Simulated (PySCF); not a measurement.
Gas-phase reaction: TiCl4 + 4 NH3 → Ti(NH2)4 + 2 H2 + 4 Cl

Energies from PySCF (xtb for GFN2), thermal terms from the rigid-rotor harmonic-oscillator model, ideal gas at 1 bar. † marks an energy on the PBE0/def2-TZVP geometry and frequencies; other levels use their own. MP2 freezes the core. Open shells (unrestricted): Cl (multiplicity 2, electronic degeneracy 6); the rest are closed-shell singlets. GFN2 has no spin-polarisation term. Spin-orbit splitting is ignored; it lowers the true energy and changes the entropy of Cl. Ti(NH2)4: computed as isolated molecules; such fragments, hydroxides, amides, oligomers or adducts are transient or little studied in the gas. MP2 isn't extrapolated to the basis-set limit; its ΔH°(298 K) is 1119.0 kJ in def2-SVP and 1206.9 kJ in def2-TZVPP. The harmonic model lacks anharmonicity and excited electronic states, which grow with temperature; levels with a mode under 35 cm⁻¹ are left out. Soft modes under 120 cm⁻¹ make the harmonic entropy rough for TiCl4. Warning, point group unlike the PBE0 one: Ti(NH2)4 (GFN2-xTB).

ΔH° and ΔS° at 298 K: BLYP/def2-TZVP† 1115 kJ, 199 J/K; GFN2-xTB 1267 kJ, 246 J/K; M06-2X/def2-TZVP† 1126 kJ, 199 J/K; MP2/def2-SVP† 1119 kJ, 199 J/K; MP2/def2-TZVPP† 1207 kJ, 199 J/K.

Task: With the heat capacities included, give log10 K (1 bar) at 800, 1000, 1600, 2000, 2500 K from BLYP/def2-TZVP†, GFN2-xTB, M06-2X/def2-TZVP†, MP2/def2-SVP†, MP2/def2-TZVPP†.

Result: 
```
T (K)  BLYP/def2-TZVP†  GFN2-xTB  M06-2X/def2-TZVP†  MP2/def2-SVP†  MP2/def2-TZVPP†
-----  ---------------  --------  -----------------  -------------  ---------------
800              -61.1     -68.4              -61.8          -61.3            -67.1
1000             -46.0     -51.2              -46.6          -46.2            -50.8
1600             -23.1     -25.2              -23.4          -23.2            -26.1
2000             -15.3     -16.4              -15.5          -15.4            -17.7
2500              -8.9      -9.2               -9.2           -9.0            -10.9
```
